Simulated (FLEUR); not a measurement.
Worked example: self-consistent single point of CaZn2P2 (P-3m1, 5 atoms in the cell) in FLEUR.

Computed with PBEsol, all-electron FLAPW (FLEUR), scalar-relativistic valence in FLEUR.

```yaml
crystal:
  lattice:
    - [4.01543, 0.00000, 0.00000]
    - [-2.00772, 3.47746, 0.00000]
    - [0.00000, 0.00000, 6.81288]
  atoms:
    - { symbol: Ca, position: [0.00000, 0.00000, 0.00000] }
    - { symbol: Zn, position: [0.33333, 0.66667, 0.63328] }
    - { symbol: Zn, position: [0.66667, 0.33333, 0.36672] }
    - { symbol: P, position: [0.66667, 0.33333, 0.73625] }
    - { symbol: P, position: [0.33333, 0.66667, 0.26375] }
```

Reference input (self-consistent single point, DFT, LDA (Perdew-Zunger), all-electron FLAPW (FLEUR), scalar-relativistic valence): Kmax = 3.9 1/bohr; GmaxXC = 15.6 1/bohr; xcFunctional = pz; jspins = 1; l_soc = F; mode = hist; fermiSmearingEnergy = 0.00183747 Htr; mesh (inpgen div1-3) = 8 8 4; inpgen gamma flag = true; Gmax = 15.6 1/bohr; numbands = 0; maxIterBroyd = 40. This run's input differs from it in these lines:

```diff
@@ -17,3 +17,3 @@
 &comp jspins=1 /
-&exco xctyp='pz' /
+&exco xctyp='PBEs' /
 &kpt div1=8 div2=8 div3=4 gamma=t /
@@ -30,3 +30,3 @@
       <coreElectrons ctail="T" frcor="F" kcrel="0" coretail_lmax="0"/>
-      <xcFunctional name="pz" relativisticCorrections="F"/>
+      <xcFunctional name="PBEs" relativisticCorrections="F"/>
       <magnetism jspins="1"/>
```

The program printed (abridged):

```
 Iteration:     1   Distance:      10.44277789 me/bohr^3
 Iteration:     2   Distance:       8.65780079 me/bohr^3
 Iteration:     3   Distance:       5.02629789 me/bohr^3
 Iteration:     4   Distance:       3.46387290 me/bohr^3
 Iteration:     5   Distance:       2.13588499 me/bohr^3
   [... 8 lines left out ...]
 Iteration:    14   Distance:       0.00054091 me/bohr^3
 Iteration:    15   Distance:       0.00008068 me/bohr^3
 Iteration:    16   Distance:       0.00001927 me/bohr^3
 Iteration:    17   Distance:       0.00000810 me/bohr^3
 Reset of history
 Run finished successfully
 Stop message:
   Structural relaxation: new displacements generated

[file out, last iteration]
             iter=     18
[...]
          total density-effective poten   -7.8514606938E+03
          total charge density-energy d   -2.2108221306E+02
 Updated energy parameters for spin:           1
[...]
 fermi energy and band-weighting factors:
    0.516593    0.522230

[...]
FERMIE:
          first approx. to ef    (T=0)  :   0.238911 htr   (energy of the highest occ. eigenvalue)
          number of occ. states  (T=0)  :        770
          first approx. to seigv (T=0)  :  -5.548481 htr
          sum of weights of occ. states :  22.000000
          sum of semicore charge        :   0.000000 e
FERHIS:  Fermi-Energy by histogram:
          bandgap                     :   0.027036 htr
   [... lines left out ...]
          charge neutrality (T=0)     :   0.000000    (zero if the highest occ. eigenvalue is "entirely" occupied)
     EF_NEWTON:  Adjust Fermi-Energy by Newton-Method.
 Direct bandgap for spin            1 :    3.4110958935073599E-002  Htr
 ---->    free energy=                     -4952.1739323716 htr
   [... lines left out ...]
 TOTAL FORCE FOR ATOM TYPE=  1  X=  0.000   Y=  0.000   Z=  0.000
                       FX_TOT= 0.000000 FY_TOT= 0.000000 FZ_TOT= 0.000000
 TOTAL FORCE FOR ATOM TYPE=  2  X=  3.794   Y= -2.190   Z= -4.721
                       FX_TOT= 0.000000 FY_TOT= 0.000000 FZ_TOT=-0.000204
 TOTAL FORCE FOR ATOM TYPE=  3  X= -3.794   Y=  2.190   Z= -3.396
                       FX_TOT= 0.000000 FY_TOT= 0.000000 FZ_TOT= 0.002559
```

The run converged in 17 iterations. FLEUR gives forces in its relaxation mode, with a further iteration, so its stop message speaks of a relaxation. 

The starting cell comes from a database of computed structures (which also holds hypothetical and non-ambient phases and stackings), without a prior relaxation at this level. Values depend on the basis (sphere radii, cutoffs, local orbitals), which need not be converged.

These are the values that this program gave, and no reference: the default basis lacks the next d shell.

Cost on one core of a shared machine: roughly 4 min.
